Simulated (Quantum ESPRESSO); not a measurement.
## Worked example: self-consistent single point of PtS2 (P-3m1, 3 atoms in the cell) in Quantum ESPRESSO

Method: PBE, PSlibrary ultrasoft (PBE) pseudopotentials (plane waves; Quantum ESPRESSO).

The input file:

```fortran
&CONTROL
 calculation = 'scf'
 prefix = 'pwscf'
 outdir = './tmp/'
 pseudo_dir = './'
 tprnfor = .true.
 tstress = .true.
/
&SYSTEM
 ibrav = 0
 nat = 3
 ntyp = 2
 ecutwfc = 45
 ecutrho = 450
 occupations = 'smearing'
 smearing = 'fermi-dirac'
 degauss = 0.0036749
/
&ELECTRONS
 conv_thr = 1.0d-9
 mixing_beta = 0.4
/
ATOMIC_SPECIES
Pt   195.0840  Pt.pbe-n-rrkjus_psl.1.0.0.UPF
S     32.0600  S.pbe-n-rrkjus_psl.1.0.0.UPF
ATOMIC_POSITIONS {crystal}
Pt    0.0000000000    0.0000000000    0.0000000000
S     0.6666666667    0.3333333333    0.7796600000
S     0.3333333333    0.6666666667    0.2203400000
K_POINTS {automatic}
6 6 3  0 0 0
CELL_PARAMETERS {angstrom}
   3.5047357635     0.0000000000     0.0000000000
  -1.7523678818     3.0351902048     0.0000000000
   0.0000000000     0.0000000000     5.5276660000
```

The program printed (abridged):

```
     file Pt.pbe-n-rrkjus_psl.1.0.0.UPF: wavefunction(s)  6S renormalized
     Message from routine setup:
     using ibrav=0 with symmetry is DISCOURAGED, use correct ibrav instead
     G-vector sticks info
     --------------------
     sticks:   dense  smooth     PW     G-vecs:    dense   smooth      PW
     Sum        1369     547    163                64031    16179    2671

     bravais-lattice index     =            0
     lattice parameter (alat)  =       6.6230  a.u.
     unit-cell volume          =     396.8072 (a.u.)^3
     number of atoms/cell      =            3
     number of atomic types    =            2
     number of electrons       =        22.00
     number of Kohn-Sham states=           15
     kinetic-energy cutoff     =      45.0000  Ry
     charge density cutoff     =     450.0000  Ry
     scf convergence threshold =      1.0E-09
     mixing beta               =       0.4000
     number of iterations used =            8  plain     mixing
     Exchange-correlation= PBE
                           (   1   4   3   4   0   0   0)

     crystal axes: (cart. coord. in units of alat)
               a(1) = (   1.000000   0.000000   0.000000 )
               a(2) = (  -0.500000   0.866025   0.000000 )
               a(3) = (   0.000000   0.000000   1.577199 )

     reciprocal axes: (cart. coord. in units 2 pi/alat)
               b(1) = (  1.000000  0.577350 -0.000000 )
               b(2) = (  0.000000  1.154701  0.000000 )
               b(3) = (  0.000000 -0.000000  0.634035 )

     ./Pt.pbe-n-rrkjus_psl.1.0.0.UPF
     Pseudo is Ultrasoft + core correction, Zval = 10.0
     Using radial grid of 1277 points,  6 beta functions with:
     Q(r) pseudized with 0 coefficients

     ./S.pbe-n-rrkjus_psl.1.0.0.UPF
     Pseudo is Ultrasoft + core correction, Zval =  6.0
     Using radial grid of 1151 points,  6 beta functions with:
     Q(r) pseudized with 0 coefficients

     atomic species   valence    mass     pseudopotential
     Pt               10.00   195.08400     Pt( 1.00)
     S                 6.00    32.06000     S ( 1.00)

     12 Sym. Ops., with inversion, found

   Cartesian axes

     site n.     atom                  positions (alat units)
         1        Pt     tau(   1) = (   0.0000000   0.0000000   0.0000000  )
         2        S      tau(   2) = (   0.5000000   0.2886751   1.2296790  )
         3        S      tau(   3) = (  -0.0000000   0.5773503   0.3475200  )

     number of k points=    17  Fermi-Dirac smearing, width (Ry)=  0.0037
                       cart. coord. in units 2pi/alat
        k(    1) = (   0.0000000   0.0000000   0.0000000), wk =   0.0185185
        k(    2) = (   0.0000000   0.0000000   0.2113451), wk =   0.0370370
        k(    3) = (   0.0000000   0.1924501   0.0000000), wk =   0.1111111
   [... 14 lines left out ...]

     Dense  grid:    64031 G-vectors     FFT dimensions: (  45,  45,  72)

     Smooth grid:    16179 G-vectors     FFT dimensions: (  30,  30,  45)

     Initial potential from superposition of free atoms

     starting charge      21.9998, renormalised to      22.0000

     Self-consistent Calculation

     iteration #  1     ecut=    45.00 Ry     beta= 0.40
     Davidson diagonalization with overlap
     ethr =  1.00E-02,  avg # of iterations =  4.8

     total energy              =    -107.12433832 Ry
     estimated scf accuracy    <       0.43412997 Ry

     iteration #  2     ecut=    45.00 Ry     beta= 0.40
     Davidson diagonalization with overlap
     ethr =  1.97E-03,  avg # of iterations =  2.0

     total energy              =    -107.26141131 Ry
     estimated scf accuracy    <       0.20712295 Ry

     iteration #  3     ecut=    45.00 Ry     beta= 0.40
     Davidson diagonalization with overlap
     ethr =  9.41E-04,  avg # of iterations =  1.0

     total energy              =    -107.28780506 Ry
     estimated scf accuracy    <       0.01160510 Ry

   [... 8 blocks of this kind left out ...]

     iteration # 12     ecut=    45.00 Ry     beta= 0.40
     Davidson diagonalization with overlap
     ethr =  1.59E-11,  avg # of iterations =  4.8

     total energy              =    -107.29333261 Ry
     estimated scf accuracy    <          1.1E-09 Ry

     iteration # 13     ecut=    45.00 Ry     beta= 0.40
     Davidson diagonalization with overlap
     ethr =  5.18E-12,  avg # of iterations =  1.5

     End of self-consistent calculation

          k = 0.0000 0.0000 0.0000 (  2033 PWs)   bands (ev):

    -6.8682  -4.1822   1.6691   1.7141   1.7141   4.5158   4.5158   6.4581
     7.3948   7.3948   7.8953  10.8836  10.8836  13.5116  13.8428

          k = 0.0000 0.0000 0.2113 (  2008 PWs)   bands (ev):

    -6.7595  -4.4556   1.7200   1.7200   2.2414   4.5101   4.5101   6.2033
     7.3249   7.3249   7.3259  11.0599  11.0599  13.6583  15.0491

   [... 15 blocks of this kind left out ...]

     the Fermi energy is     8.7745 ev

!    total energy              =    -107.29333261 Ry
     estimated scf accuracy    <          4.6E-10 Ry
     smearing contrib. (-TS)   =      -0.00000001 Ry
     internal energy E=F+TS    =    -107.29333260 Ry

     The total energy is F=E-TS. E is the sum of the following terms:
     one-electron contribution =     -17.30918663 Ry
     hartree contribution      =      23.90095720 Ry
     xc contribution           =     -34.10948372 Ry
     ewald contribution        =     -79.77561945 Ry

     convergence has been achieved in  13 iterations

     Forces acting on atoms (cartesian axes, Ry/au):

     atom    1 type  1   force =    -0.00000000    0.00000000    0.00000000
     atom    2 type  2   force =    -0.00000000   -0.00000000   -0.02921680
     atom    3 type  2   force =     0.00000000    0.00000000    0.02921680

     Total force =     0.041319     Total SCF correction =     0.000061

          total   stress  (Ry/bohr**3)                   (kbar)     P=       87.28
   0.00068169   0.00000000   0.00000000          100.28        0.00        0.00
   0.00000000   0.00068169   0.00000000            0.00      100.28        0.00
   0.00000000   0.00000000   0.00041664            0.00        0.00       61.29

   JOB DONE.
```

The run converged in 13 iterations.

The starting cell comes from a database of computed structures (which also holds hypothetical and non-ambient phases and stackings), without a prior relaxation at this level. Its lattice was rescaled by a random factor within 2.5 % of one. With a pressure of about 9 GPa the cell is away from its equilibrium volume at this level.

Cost on one core of a shared machine: roughly 50 s.
